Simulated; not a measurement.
# Functionals side by side, with their cost (level): AgI (F-43m, 2 atoms in the cell)

```xyz
2
Lattice="0.0000 3.3615 3.3615 3.3615 0.0000 3.3615 3.3615 3.3615 0.0000" Properties=species:S:1:pos:R:3 pbc="T T T"
Ag     0.0000     0.0000     0.0000
I      5.0423     5.0423     5.0423
```

Program: an electronic-structure code, PAW files made with PBE; each row names its functional.

Base settings: basis.ecutwfc = 420 eV; kpoints.mp_grid.grid = 5 5 5; hamiltonian.xc = hse06; hamiltonian.pseudopotentials = {kind: paw} (the program's default PAW files); scf.occupations.method = fixed.

Differences are taken from HSE06, a reference of convenience: it is no measurement, and no ranking of the functionals follows.

Core times come from one kind of shared machine and are given to one figure; runs under 30 s give none.

The starting cell comes from a database of computed structures (which also holds hypothetical and non-ambient phases and stackings), without a prior relaxation at this level. Its lattice was rescaled by a random factor within 2.5 % of one. Spin-orbit coupling is off.

```tsv
level	gap on the mesh less reference (eV)	core time / reference (rough)
PBE	-1.168	–
PBE0	0.668	1.0
HSE06	0.000	1
```

Keys are those of the program.
